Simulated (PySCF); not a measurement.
C₂H₃ClO₂Si, SMILES C1O[SiH](OC=1)Cl.

Geometry: PBE0-D3(BJ)/def2-SVP. The structure was generated by enumeration, and PubChem lists no compound with its InChIKey, so it may never have been made.

These are PySCF with PBE/def2-TZVP values and carry that method's errors.

Symmetry labels are those of the subgroup Cs that the program uses (full group Cs).

Q: List the valence orbital energies around the gap with their symmetry. (The exact figures need the calculation; the answer reports its results.)

A: 
```json
[
 {"orbital": "HOMO−7", "symmetry": "A\"", "energy (eV)": "-10.89"},
 {"orbital": "HOMO−6", "symmetry": "A'", "energy (eV)": "-9.42"},
 {"orbital": "HOMO−5", "symmetry": "A\"", "energy (eV)": "-9.17"},
 {"orbital": "HOMO−4", "symmetry": "A'", "energy (eV)": "-8.88"},
 {"orbital": "HOMO−3", "symmetry": "A\"", "energy (eV)": "-8.65"},
 {"orbital": "HOMO−2", "symmetry": "A\"", "energy (eV)": "-8.29"},
 {"orbital": "HOMO−1", "symmetry": "A'", "energy (eV)": "-8.13"},
 {"orbital": "HOMO", "symmetry": "A'", "energy (eV)": "-5.34"},
 {"orbital": "LUMO", "symmetry": "A\"", "energy (eV)": "-0.75"},
 {"orbital": "LUMO+1", "symmetry": "A\"", "energy (eV)": "-0.38"},
 {"orbital": "LUMO+2", "symmetry": "A'", "energy (eV)": "-0.28"},
 {"orbital": "LUMO+3", "symmetry": "A'", "energy (eV)": "0.39"}
]
```
